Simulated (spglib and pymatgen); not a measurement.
## NiH₁₂C₂(SN₃)₂ structure problem

```yaml
crystal:
  lattice:
    - [5.77883, -4.13399, 0.00000]
    - [5.77883, 4.13399, 0.00000]
    - [-1.54339, 0.00000, 5.50949]
  atoms:
    - { symbol: Ni, position: [0.00000, 0.00000, 0.00000] }
    - { symbol: H, position: [0.00340, 0.71460, 0.25050] }
    - { symbol: H, position: [0.99660, 0.28540, 0.74950] }
    - { symbol: H, position: [0.28540, 0.99660, 0.74950] }
    - { symbol: H, position: [0.71460, 0.00340, 0.25050] }
    - { symbol: H, position: [0.23790, 0.72110, 0.27550] }
    - { symbol: H, position: [0.76210, 0.27890, 0.72450] }
    - { symbol: H, position: [0.27890, 0.76210, 0.72450] }
    - { symbol: H, position: [0.72110, 0.23790, 0.27550] }
    - { symbol: H, position: [0.13090, 0.60850, 0.02330] }
    - { symbol: H, position: [0.86910, 0.39150, 0.97670] }
    - { symbol: H, position: [0.39150, 0.86910, 0.97670] }
    - { symbol: H, position: [0.60850, 0.13090, 0.02330] }
    - { symbol: C, position: [0.23610, 0.23610, 0.45300] }
    - { symbol: C, position: [0.76390, 0.76390, 0.54700] }
    - { symbol: S, position: [0.35620, 0.35620, 0.68280] }
    - { symbol: S, position: [0.64380, 0.64380, 0.31720] }
    - { symbol: N, position: [0.89560, 0.26940, 0.84130] }
    - { symbol: N, position: [0.10440, 0.73060, 0.15870] }
    - { symbol: N, position: [0.73060, 0.10440, 0.15870] }
    - { symbol: N, position: [0.26940, 0.89560, 0.84130] }
    - { symbol: N, position: [0.14680, 0.14680, 0.29150] }
    - { symbol: N, position: [0.85320, 0.85320, 0.70850] }
```

Task: Give it as an XYZ file.

Result: 
```xyz
23
Lattice="5.7788 -4.1340 0.0000 5.7788 4.1340 0.0000 -1.5434 0.0000 5.5095" Properties=species:S:1:pos:R:3 pbc="T T T"
Ni     0.0000     0.0000     0.0000
H      3.7626     2.9401     1.3801
H      6.2517    -2.9401     4.1294
H      6.2517     2.9401     4.1294
H      3.7626    -2.9401     1.3801
H      5.1167     1.9975     1.5179
H      4.8976    -1.9975     3.9916
H      4.8976     1.9975     3.9916
H      5.1167    -1.9975     1.5179
H      4.2369     1.9744     0.1284
H      5.7774    -1.9744     5.3811
H      5.7774     1.9744     5.3811
H      4.2369    -1.9744     0.1284
C      2.0296     0.0000     2.4958
C      7.9847     0.0000     3.0137
S      3.0630     0.0000     3.7619
S      6.9513     0.0000     1.7476
N      5.4339    -2.5887     4.6351
N      4.5804     2.5887     0.8744
N      4.5804    -2.5887     0.8744
N      5.4339     2.5887     4.6351
N      1.2468     0.0000     1.6060
N      8.7675     0.0000     3.9035
```

Structure: Materials Project mp-23975, relaxed with DFT. Worked out with spglib and pymatgen to 0.01 Å.
